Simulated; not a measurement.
**SiSn2 (model cell, started as cuprite): following an unstable mode**

Aim: this structure of SiSn2 (model cell, started as cuprite) is to be tested for unstable modes, and one is followed downhill.

Main program and level: unnamed code; DFT PBEsol, scalar-relativistic, plane waves, PAW.

The structure was built from a prototype and need not be the compound's stable phase.

## 1. Starting point

It takes space group Pn-3m (No. 224, cubic). The conventional cell has a = 5.767 Å, b = 5.767 Å, c = 5.767 Å, α = 90.00°, β = 90.00°, γ = 90.00°. Si has 4 Sn at 2.50 Å nearest. Nearest to Sn lie 2 Si at 2.50 Å. Farther neighbours are not listed.

## 2. Response at finite wavevector

The cell comes from relaxations at this level that are not shown. Stability and thermal properties need the whole zone. Linear response on a 2×2×2 q mesh gives force constants as far as a supercell of that size would.

Contents of input.yaml:

```yaml
crystal:
  lattice:
    - [5.7670116997, 0.0, 0.0]
    - [0.0, 5.7670116997, 0.0]
    - [0.0, 0.0, 5.7670116997]
  atoms:
    - { symbol: Si, position: [0.0, 0.0, 0.0] }
    - { symbol: Si, position: [0.5, 0.5, 0.5] }
    - { symbol: Sn, position: [0.25, 0.25, 0.25] }
    - { symbol: Sn, position: [0.75, 0.75, 0.25] }
    - { symbol: Sn, position: [0.75, 0.25, 0.75] }
    - { symbol: Sn, position: [0.25, 0.75, 0.75] }
kpoints:
  mp_grid: { grid: [6, 6, 6] }
hamiltonian:
  xc: pbesol
scf:
  occupations: { method: methfessel_paxton, width: 0.2 }
output:
  eigenvalues: true
phonons:
  method: dfpt
  qmesh: [2, 2, 2]
  temperatures: { t_max: 1000, t_step: 50 }
  qpath:
    path:
      - [[0.0, 0.0, 0.0], [0.0, 0.5, 0.0], [0.5, 0.5, 0.0], [0.0, 0.0, 0.0], [0.5, 0.5, 0.5], [0.0, 0.5, 0.0]]
      - [[0.5, 0.5, 0.5], [0.5, 0.5, 0.0]]
    npoints: 10
```

Run with:

```sh
$ dft run input.yaml --threads 8 --pin off --max-ram 14336MiB --backend cpu --events-out ev --progress --plain --runs-dir out
```

Numbers of over 12 decimals in the logs are rounded to 6 here.

The program printed:

```text
Warning: phonons: the dynamical matrix that this run interpolates holds no multipole term above the dipole-dipole one, and a site of this crystal is no centre of inversion, so its interpolated transverse optical and acoustic branches and sound speeds can stay off near Gamma, and the density of states and the thermodynamics with them. What a run solves at a wave vector of phonons.qpoints, Gamma apart, where the deck admits one, is free of this, and under fd what a larger phonons.supercell samples
Engine: dft, aarch64-unknown-linux-gnu
Pseudopotentials: kind: paw
Pseudopotential: Si, paw, valence charge 4, recommended cutoff 420 eV (normal), Si.paw
Pseudopotential: Sn, paw, valence charge 14, recommended cutoff 420 eV (normal), Sn.paw
Functional definition: PBEsol
  exchange = pbesol_x
  correlation = pbesol_c
Crystal: 6 atoms, lattice volume = 191.802 Å³
Basis set: ecut = 420 eV, 3743 PW (Γ), exchange–correlation on 80×80×80 points (8 copies of the dense FFT grid, shifted against one another)
Bands: 39, of which v1, the nominal top of the filled ones, is band 32 counted from 1 (31 counted from 0)
Symmetry: 48 space group operations
k-points: 20 of 216
Non-local potential: Si, projectors of the file, l = 0: 2, l = 1: 2, l = 2: 2
Non-local potential: Sn, projectors of the file, l = 0: 2, l = 1: 2, l = 2: 2, l = 3: 2
PAW form: soft (Blöchl's): semilocal exchange-correlation on the pseudo side does not see the compensation charge
PAW frozen core: Si, regenerated for the run's functional, and the local potential with it (the file was generated under x = pbe(κ = 0.804, μ = 0.219515), c = pbe(β = 0.066725))
PAW frozen core: Sn, regenerated for the run's functional, and the local potential with it (the file was generated under x = pbe(κ = 0.804, μ = 0.219515), c = pbe(β = 0.066725))
PAW one-centre angular grid: Si, 110 points (default); XC on 64 Gauss nodes
PAW one-centre angular grid: Sn, 590 points (default); XC on 64 Gauss nodes
Initial density: superposition of atomic densities (neutral atoms: chi_scale 0, normalization atom), corrected by the library's trained network
Initial wavefunctions: pseudopotential atomic-orbital guess
Functional: x = pbesol(κ = 0.804, μ = 0.123457), c = pbesol(β = 0.046)
SCF iter   1: F=—  HF=-25037.250331 eV  |F-HF|=—  |Δ(HF+E_count)|=         —  Δρ=4.24e-3  dr2=7.78e-2  ethr=1.77e-3  ⟨swp⟩=9.2  Hψ=3576  notcnv=0
preconditioner: auto → Kerker (q_TF=auto, 2.272 Å⁻¹)  [metal: Δε(μ)=0.023 eV  Ē_g=6.416 eV  σ=0.200 eV  W_gap=0.09  n_scr=32 (ndim 8)  ℏωp=13.1 eV  f_vac=0.000  D(μ)=3.87/eV (n_scr^D=26)]
SCF iter   2: F=—  HF=-25037.238193 eV  |F-HF|=—  |Δ(HF+E_count)|=   1.21e-2  S|Δr|=    0.00e0  Δρ=2.36e-3  dr2=2.68e-2  ethr=1.22e-4  ⟨swp⟩=1.9  Hψ=1041  notcnv=0
SCF iter   3: F=—  HF=-25037.232497 eV  |F-HF|=—  |Δ(HF+E_count)|=   5.70e-3  S|Δr|=    0.00e0  Δρ=5.29e-4  dr2=1.12e-3  ethr=4.18e-5  ⟨swp⟩=2.0  Hψ=978  notcnv=0
SCF iter   4: F=—  HF=-25037.232527 eV  |F-HF|=—  |Δ(HF+E_count)|=   2.98e-5  S|Δr|=    0.00e0  Δρ=1.46e-4  dr2=6.42e-5  ethr=1.75e-6  ⟨swp⟩=2.0  Hψ=998  notcnv=0  defer=1
SCF iter   5: F=—  HF=-25037.232523 eV  |F-HF|=—  |Δ(HF+E_count)|=   3.60e-6  S|Δr|=    0.00e0  Δρ=1.83e-5  dr2=9.45e-7  ethr=1.00e-7  ⟨swp⟩=2.0  Hψ=1015  notcnv=0  defer=1
SCF iter   6: F=—  HF=-25037.232524 eV  |F-HF|=—  |Δ(HF+E_count)|=   1.34e-6  S|Δr|=    0.00e0  Δρ=6.35e-6  dr2=1.47e-7  ethr=1.48e-9  ⟨swp⟩=2.0  Hψ=1415  notcnv=0  defer=1
SCF iter   7: F=—  HF=-25037.232524 eV  |F-HF|=—  |Δ(HF+E_count)|=   5.17e-8  S|Δr|=    0.00e0  Δρ=2.04e-6  dr2=8.05e-9  ethr=2.29e-10  ⟨swp⟩=2.0  Hψ=1407  notcnv=0  defer=1
SCF iter   8: F=—  HF=-25037.232524 eV  |F-HF|=—  |Δ(HF+E_count)|=   1.79e-9  S|Δr|=    0.00e0  Δρ=3.52e-7  dr2=4.49e-10  ethr=1.26e-11  ⟨swp⟩=2.0  Hψ=1413  notcnv=0  defer=1
SCF iter   9: F=—  HF=-25037.232524 eV  |F-HF|=—  |Δ(HF+E_count)|=  2.18e-11  S|Δr|=    0.00e0  Δρ=1.06e-7  dr2=3.98e-11  ethr=1.00e-12  ⟨swp⟩=1.8  Hψ=870  notcnv=0  defer=1
SCF iter  10: F=-25037.232524 eV  HF=-25037.232524 eV  |F-HF|=7.28e-12  |Δ(HF+E_count)|=  1.82e-11  S|Δr|=    0.00e0  Δρ=2.83e-8  dr2=2.48e-12  ethr=1.00e-12  ⟨swp⟩=11.1  Hψ=4015  notcnv=0
SCF 1 converged in 10 iterations: F = -25037.232524 eV  dr2 = 2.48e-12
  greatest PAW one-centre occupation: 0.992 electrons in one spin orbital (limit 2), on the Sn atom at site 3 (counted from 0), in its partial waves of l = 2
Initial density: read from a saved state, or passed on in memory by an earlier SCF of this step, an earlier step, the calling program or the single point that the run made first
iter 1 solved again at ethr=3.54e-7 eV; its pass at ethr=3.10e-3 eV (dr2=2.26e-4 eV) is discarded
SCF iter   1: F=—  HF=-25037.232526 eV  |F-HF|=—  |Δ(HF+E_count)|=         —  Δρ=5.38e-7  dr2=1.05e-9  ethr=3.54e-7  ⟨swp⟩=3.9  Hψ=5816  notcnv=0
eigensolver tolerance schedule: the retry pair's looser diagonalisation over-reported the residual by 216239.35 of it (diagonalisation noise at an unbounded share of the residual, at the tolerance the schedule requests for it); recorded, not acted on — ethr = c·dr2/N_el stays at c = 1.0e-1
preconditioner: auto → Kerker (q_TF=auto, 2.272 Å⁻¹)  [metal: Δε(μ)=0.009 eV  Ē_g=6.418 eV  σ=0.200 eV  W_gap=0.04  n_scr=32 (ndim 8)  ℏωp=13.1 eV  f_vac=0.000  D(μ)=3.77/eV (n_scr^D=18)]
SCF iter   2: F=—  HF=-25037.232524 eV  |F-HF|=—  |Δ(HF+E_count)|=   2.08e-6  S|Δr|=    0.00e0  Δρ=2.46e-7  dr2=2.29e-10  ethr=1.64e-12  ⟨swp⟩=4.5  Hψ=2323  notcnv=0
SCF iter   3: F=—  HF=-25037.232524 eV  |F-HF|=—  |Δ(HF+E_count)|=  3.64e-11  S|Δr|=    0.00e0  Δρ=1.70e-7  dr2=1.07e-10  ethr=1.00e-12  ⟨swp⟩=1.0  Hψ=780  notcnv=0
SCF iter   4: F=—  HF=-25037.232524 eV  |F-HF|=—  |Δ(HF+E_count)|=  2.18e-11  S|Δr|=    0.00e0  Δρ=8.76e-8  dr2=2.84e-11  ethr=1.00e-12  ⟨swp⟩=1.0  Hψ=780  notcnv=0
SCF iter   5: F=-25037.232524 eV  HF=-25037.232524 eV  |F-HF|=3.64e-12  |Δ(HF+E_count)|=  7.28e-12  S|Δr|=    0.00e0  Δρ=1.69e-8  dr2=7.22e-13  ethr=1.00e-12  ⟨swp⟩=5.3  Hψ=2350  notcnv=0
SCF 2 converged in 5 iterations: F = -25037.232524 eV  dr2 = 7.22e-13
phonons: the bands overlap, so this run is a metal and interpolates without the dipole-dipole term. If the crystal is really an insulator or semiconductor, its LO-TO splitting is missing
NSCF: frozen V_eff on 20 k-points
NSCF: frozen V_eff on 68 k-points
DFPT response loops at q = (0, 0, 0) (fractional): preconditioner auto → Kerker (q_TF=auto, 2.272 Å⁻¹) (partly filled bands, converged f_vac=0.000); β = 1.00, the filter's whole step (`scf.mixing.beta` (0.50) is not read by the response loops under this deck's `scf.mixing.preconditioner`; to damp them name `kerker` or `kerker_dos`, under which they read `scf.mixing.beta`, and type it under 1.00, their step now; both keys bind the ground state too); Broyden in place of MSR1
NSCF: frozen V_eff on 224 k-points
DFPT response loops at q = (0, 0, -0.5) (fractional): mixed as the last ones told, above
NSCF: frozen V_eff on 224 k-points
DFPT response loops at q = (0, -0.5, -0.5) (fractional): mixed as the last ones told, above
NSCF: frozen V_eff on 136 k-points
DFPT response loops at q = (-0.5, -0.5, -0.5) (fractional): mixed as the last ones told, above
SCF converged after 10 iterations
Stability not checked: this state was not tested for a lower state beside it, because cold or Methfessel-Paxton smearing, or corrected tetrahedra, fill the levels in a way that the test cannot read (fill_not_monotonic; see scf.lower_state_search)
Free energy (F): -25037.232524 eV
Harris-Foulkes:  -25037.232524 eV  (|F-HF|=7.28e-12)
Internal energy: -25037.222000 eV  (E = F + TS)
E sigma→0 (E₀):  -25037.229893 eV
Entropy (-TS):   -0.010524 eV (-1.754 meV/atom)
Fermi energy:    6.436395 eV
--- Per-component energies (eV) ---
  E_band       = -562.341685
  E_kinetic    = 823.171367
  E_local      = -4693.666407  (includes V_loc(G=0)·N_el)
  E_nonlocal   = -69.280171
  E_hartree    = 2637.101082
  E_xc         = -1622.290394
  E_vxc        = -475.635976  (∫ρ·V_xc dr)
  E_paw        = -17256.216225  (= ΣΔE_a)
  E_vpaw       = -1421.132630  (= ΣTr[D̂ρ^β])
  E_aug_tail   = 0.000013  (compensation charges beyond the density's cutoff)
  E_ewald      = -4857.243744
  E_core_change = 1.202480  (= ΣΔE_core)
  E_smearing   = -0.010524  (= −TS)
  E_closure    = 0.000000  (closes the sum)
  Σ components = -25037.232524   (vs F -25037.232524, Δ=0.00e0)
--- Band table (eV; the first three rows and the last of 20) ---
  k-point 0: bands = [... 28 lower, 4.1347, 4.1347, 4.1412, 7.5352, 7.5352, 7.5352, 7.8708, 7.8708, ... 3 higher]
  k-point 1: bands = [... 28 lower, 4.2635, 4.4436, 5.0200, 6.9783, 6.9783, 7.0077, 7.9312, 8.2396, ... 3 higher]
  k-point 2: bands = [... 28 lower, 4.6460, 5.2467, 6.0929, 6.1694, 6.7195, 6.7195, 7.5173, 7.6522, ... 3 higher]
  k-point 19: bands = [... 28 lower, 5.8798, 6.0990, 6.0990, 6.0990, 8.3797, 8.3797, 8.4744, 8.4744, ... 3 higher]
--- Phonons (Γ-DFPT): 2 representative perturbations + reference (Σ response iterations 6) ---
  ASR residual: 1.845e-5 → 0.000e0 eV/Å²; symmetrization residual: 2.684e-6 eV/Å²
  ASR residual per site (eV/Å²): 3.37e-6 3.37e-6 1.85e-5 1.85e-5 1.85e-5 1.85e-5
  Γ frequencies (cm⁻¹): -88.44 -88.44 -88.44 -87.08 -87.08 -87.08 -83.16 -83.16 0.00 0.00 0.00 193.16 269.23 269.23 269.23 354.87 354.87 354.87
--- Phonons (arbitrary-q DFPT): 4 irreducible q on the 2×2×2 mesh ---
  q = [0.0000, 0.0000, 0.0000] (star 1, of the zone-centre solve; hermiticity 6.66e-7, symmetrization 4.42e-12): -88.44 -88.44 -88.44 -87.08 -87.08 -87.08 -83.16 -83.16 -0.00 0.00 0.00 193.16 269.23 269.23 269.23 354.87 354.87 354.87
  q = [0.0000, 0.0000, -0.5000] (star 3, 4 solved perturbations in 284 linear systems a pass and spin channel, the states on 112 of 216 k-point pairs; hermiticity 8.74e-7, symmetrization 3.59e-10): -85.76 -85.76 -77.61 -77.61 -77.26 -77.26 -62.03 -62.03 -32.26 -32.26 114.60 114.60 261.47 261.47 324.79 324.79 362.79 362.79
  q = [0.0000, -0.5000, -0.5000] (star 3, 4 solved perturbations in 284 linear systems a pass and spin channel, the states on 112 of 216 k-point pairs; hermiticity 7.83e-7, symmetrization 2.26e-10): -91.89 -91.89 -83.05 -83.05 -65.11 -65.11 -58.53 -58.53 -30.26 -30.26 108.57 108.57 250.72 250.72 320.46 320.46 359.68 359.68
  q = [-0.5000, -0.5000, -0.5000] (star 1, 2 solved perturbations in 108 linear systems a pass and spin channel, the states on 68 of 216 k-point pairs; hermiticity 7.03e-7, symmetrization 1.90e-10): -107.71 -107.71 -107.71 -65.68 -65.68 -65.68 -54.27 -54.27 -29.64 -29.64 -29.64 192.35 277.78 277.78 277.78 353.01 353.01 353.01
  sum rule: each row above includes the acoustic sum rule's correction from the zone centre's row sums; it moved no ω² by more than (0.24 cm⁻¹)²
  mesh force constants: q→R imaginary residual 2.73e-17; ASR residual 1.845e-5 → 0.000e0 eV/Å²; symmetrization residual 7.994e-15 eV/Å²
  interpolated dispersion: 62 rows × 18 modes
  density of states and harmonic sums: on the 12×12×12 q-mesh, interpolated from the force constants of a 2×2×2 supercell (no non-analytic term)
  largest difference from the sums on the solved wave vectors: F 6.57e-2 eV, S 8.62e-5 and C_V 2.16e-5 eV/K
  zero-point energy: 0.130230 eV/cell   skipped modes (ω ≤ 0): 844, of them read as no rigid motion or as one in doubt: 841 (1.001e1 modes/cell left out, lowest -107.71 cm⁻¹)   left out of the sums: 5.56e-1 of the cell's modes: C_V's classical limit lies that fraction below 3 k_B per atom; for a crystal, a wire or a layer, F and S can be off by more, and a phonons.interpolated_qmesh denser along its periods is the remedy for the sampling
```

The job ended after 1.9 min (8 threads of Arm Neoverse V2, shared host; peak memory 2.5 GiB).

This step gave:

```
volume per atom                                         : 31.97 Å³
gap on the k-mesh                                       : 0 eV
sum-rule residual before enforcement                    : 1.85e-5 eV/Å²
lowest frequency on the path                            : -107.7 cm⁻¹
point group                                             : m-3m
highest frequency on the path or at a solved wavevector : 363.1 cm⁻¹
highest optical mode at the zone centre (no LO-TO term) : 354.9 cm⁻¹
lowest optical zone-centre mode                         : -88.44 cm⁻¹
lowest mode on the q mesh (acoustic modes at Γ apart)   : -107.7 cm⁻¹
```

Frequencies (cm⁻¹) solved at each irreducible wavevector; negative means imaginary. Frequencies by wavevector, by row:

| q in reciprocal lattice units | star | mode 1 | mode 2 | mode 3 | mode 4 | mode 16 | mode 17 | mode 18 |
| --- | --- | --- | --- | --- | --- | --- | --- | --- |
| 0 0 0 | 1 | -88.4 | -88.4 | -88.4 | -87.1 | 354.9 | 354.9 | 354.9 |
| 0 0 -0.5 | 3 | -85.8 | -85.8 | -77.6 | -77.6 | 324.8 | 362.8 | 362.8 |
| 0 -0.5 -0.5 | 3 | -91.9 | -91.9 | -83 | -83 | 320.5 | 359.7 | 359.7 |
| -0.5 -0.5 -0.5 | 1 | -107.7 | -107.7 | -107.7 | -65.7 | 353 | 353 | 353 |

Interpolated from a 2×2×2 q mesh. The phonon branches at the labelled points (cm⁻¹):

| point | branch 1 | branch 2 | branch 3 | branch 4 | branch 15 | branch 16 | branch 17 | branch 18 |
| --- | --- | --- | --- | --- | --- | --- | --- | --- |
| Γ | -88 | -88 | -88 | -87 | 269 | 355 | 355 | 355 |
| halfway | -88 | -84 | -83 | -83 | 292 | 347 | 359 | 359 |
| X | -86 | -86 | -78 | -78 | 325 | 325 | 363 | 363 |
| halfway | -89 | -89 | -83 | -83 | 322 | 322 | 362 | 362 |
| M | -92 | -92 | -83 | -83 | 320 | 320 | 360 | 360 |
| halfway | -88 | -87 | -86 | -84 | 299 | 342 | 359 | 361 |
| Γ | -88 | -88 | -88 | -87 | 269 | 355 | 355 | 355 |
| halfway | -96 | -96 | -80 | -77 | 291 | 348 | 358 | 358 |
| R | -108 | -108 | -108 | -66 | 278 | 353 | 353 | 353 |
| halfway | -100 | -97 | -84 | -77 | 297 | 342 | 356 | 360 |
| X | -86 | -86 | -78 | -78 | 325 | 325 | 363 | 363 |
| jump to R | -108 | -108 | -108 | -66 | 278 | 353 | 353 | 353 |
| halfway | -102 | -102 | -93 | -72 | 293 | 344 | 357 | 357 |
| M | -92 | -92 | -83 | -83 | 320 | 320 | 360 | 360 |

Symmetry leaves 4 wavevectors to solve. The lowest mode among them, the acoustic zeros apart, lies at q = (-0.5, -0.5, -0.5) and is imaginary, 107.7i cm⁻¹, so the energy falls along it.

## 3. The mode frozen in, largest atomic shift 0 Å

The mode followed lies at q = (-0.5, -0.5, -0.5) with frequency 107.7i cm⁻¹ and is 3-fold degenerate, the softest among the wavevectors solved. At small amplitude the distorted cell has space group no. 141 by a symmetry search on the positions. The undistorted cell that holds it gives the zero of energy on the same k mesh.

System of this step: SiSn2 (model cell, started as cuprite). The structure is cubic, space group Pn-3m (No. 224). Conventional cell: a = 5.767 Å, b = 5.767 Å, c = 5.767 Å, α = 90.00°, β = 90.00°, γ = 90.00°. Nearest to Si lie 4 Sn at 2.50 Å. Sn has 2 Si at 2.50 Å nearest. Farther neighbours are not listed.

Contents of input.yaml:

```yaml
crystal:
  lattice:
    - [5.7670116997, 5.7670116997, 0.0]
    - [5.7670116997, 0.0, 5.7670116997]
    - [5.7670116997, 0.0, -5.7670116997]
  atoms:
    - { symbol: Si, position: [0.0, 0.0, 0.0] }
    - { symbol: Si, position: [0.0, 0.5, 0.5] }
    - { symbol: Si, position: [0.5, 0.25, 0.75] }
    - { symbol: Si, position: [0.5, 0.75, 0.25] }
    - { symbol: Sn, position: [0.25, 0.125, 0.875] }
    - { symbol: Sn, position: [0.25, 0.625, 0.375] }
    - { symbol: Sn, position: [0.75, 0.125, 0.875] }
    - { symbol: Sn, position: [0.75, 0.625, 0.375] }
    - { symbol: Sn, position: [0.25, 0.625, 0.875] }
    - { symbol: Sn, position: [0.25, 0.125, 0.375] }
    - { symbol: Sn, position: [0.75, 0.125, 0.375] }
    - { symbol: Sn, position: [0.75, 0.625, 0.875] }
kpoints:
  mp_grid: { grid: [6, 6, 6] }
hamiltonian:
  xc: pbesol
scf:
  occupations: { method: methfessel_paxton, width: 0.2 }
output:
  forces: true
  stress: true
  eigenvalues: true
```

The program printed:

```text
[...]
Crystal: 12 atoms, lattice volume = 383.603 Å³
Basis set: ecut = 420 eV, 7583 PW (Γ), exchange–correlation on 120×120×120 points (8 copies of the dense FFT grid, shifted against one another)
Bands: 77, of which v1, the nominal top of the filled ones, is band 64 counted from 1 (63 counted from 0)
Symmetry: 96 space group operations
[...]
k-points: 16 of 216
[...]
k-point 0: bands = [... 60 lower, 6.0986, 6.0986, 6.0986, 7.5361, 7.5361, 7.5361, 7.8696, 7.8696, ... 9 higher]
  k-point 1: bands = [... 60 lower, 5.9963, 5.9963, 6.9080, 6.9080, 6.9264, 7.6179, 7.6543, 7.8564, ... 9 higher]
  k-point 2: bands = [... 60 lower, 5.7106, 5.7106, 6.4307, 6.4307, 6.4459, 6.9344, 7.1796, 7.1796, ... 9 higher]
  k-point 15: bands = [... 60 lower, 5.3800, 5.3800, 5.7827, 5.7827, 6.3766, 6.3766, 6.9672, 6.9672, ... 9 higher]
[key lines of the parts left out:]
SCF converged after 7 iterations
Free energy (F): -50074.406715 eV
Fermi energy:    6.501197 eV
P = ⅓ Tr σ = 0.0158 GPa (0.158 kbar)
```

Wall time 3.5 s (8 threads); peak memory 1.7 GiB.

Numbers from this step:

* pressure: 0.01579 GPa
* energy from the undistorted cell: 0 meV/atom

The run ends at a pressure of 0.02 GPa.

## 4. The mode frozen in, largest atomic shift 0.6 Å

The atoms are moved along the unstable eigenvector, the largest shift by 0.6 Å, with the cell fixed.

Contents of input.yaml:

```yaml
crystal:
  lattice:
    - [5.7670116997, 5.7670116997, 0.0]
    - [5.7670116997, 0.0, 5.7670116997]
    - [5.7670116997, 0.0, -5.7670116997]
  atoms:
    - { symbol: Si, position: [-0.1040400178, 0.0520200089, 0.0520200089] }
    - { symbol: Si, position: [0.1040400178, 0.4479799911, 0.4479799911] }
    - { symbol: Si, position: [0.3959599822, 0.3020200089, 0.8020200089] }
    - { symbol: Si, position: [0.6040400178, 0.6979799911, 0.1979799911] }
    - { symbol: Sn, position: [0.2984522649, 0.0403409148, 0.8507738675] }
    - { symbol: Sn, position: [0.2015477351, 0.7096590852, 0.3992261325] }
    - { symbol: Sn, position: [0.7984522649, 0.1007738675, 0.7903409148] }
    - { symbol: Sn, position: [0.7015477351, 0.6492261325, 0.4596590852] }
    - { symbol: Sn, position: [0.2984522649, 0.6612068203, 0.8507738675] }
    - { symbol: Sn, position: [0.2015477351, 0.0887931797, 0.3992261325] }
    - { symbol: Sn, position: [0.7984522649, 0.1007738675, 0.4112068203] }
    - { symbol: Sn, position: [0.7015477351, 0.6492261325, 0.8387931797] }
kpoints:
  mp_grid: { grid: [6, 6, 6] }
hamiltonian:
  xc: pbesol
scf:
  occupations: { method: methfessel_paxton, width: 0.2 }
output:
  forces: true
  stress: true
  eigenvalues: true
```

The program printed:

```text
[...]
Crystal: 12 atoms, lattice volume = 383.603 Å³
Basis set: ecut = 420 eV, 7583 PW (Γ), exchange–correlation on 120×120×120 points (8 copies of the dense FFT grid, shifted against one another)
Bands: 77, of which v1, the nominal top of the filled ones, is band 64 counted from 1 (63 counted from 0)
Symmetry: 16 space group operations
[...]
k-points: 30 of 216
[...]
k-point 0: bands = [... 60 lower, 6.3270, 6.3270, 6.4696, 6.4696, 6.8838, 7.0523, 7.5944, 7.5944, ... 9 higher]
  k-point 1: bands = [... 60 lower, 5.9367, 6.1913, 6.2952, 6.5264, 7.0658, 7.4157, 7.4320, 7.5302, ... 9 higher]
  k-point 2: bands = [... 60 lower, 5.6365, 5.9199, 6.0840, 6.3824, 6.6979, 7.0805, 7.3065, 7.3583, ... 9 higher]
  k-point 29: bands = [... 60 lower, 5.4845, 5.4845, 5.9886, 5.9886, 6.1647, 6.1647, 6.6954, 6.6954, ... 9 higher]
[key lines of the parts left out:]
SCF converged after 9 iterations
Free energy (F): -50077.733047 eV
Fermi energy:    6.429315 eV
P = ⅓ Tr σ = -2.4091 GPa (-24.091 kbar)
```

Run time: 7.9 s. Hardware: 8 threads; peak memory 1.9 GiB; 61 s of CPU time.

This step gave:

* pressure: -2.409 GPa
* energy from the undistorted cell: -277.2 meV/atom

The energy, extrapolated to zero smearing, is -277.24 meV/atom against the undistorted cell.

The run ends at a pressure of -2.41 GPa, with forces up to 0.93 eV/Å.

(Part 1 of 3 ends here.)

[Logs are printed without paths, hosts, clocks, repeated set-up lines and the standing remarks that a program may print on its own settings, such as how far it seeks lower states.]

[Hosts, paths, dates, database ids (printed as entryN), source tags and the programs' standing remarks are cut or masked in the printed files.]
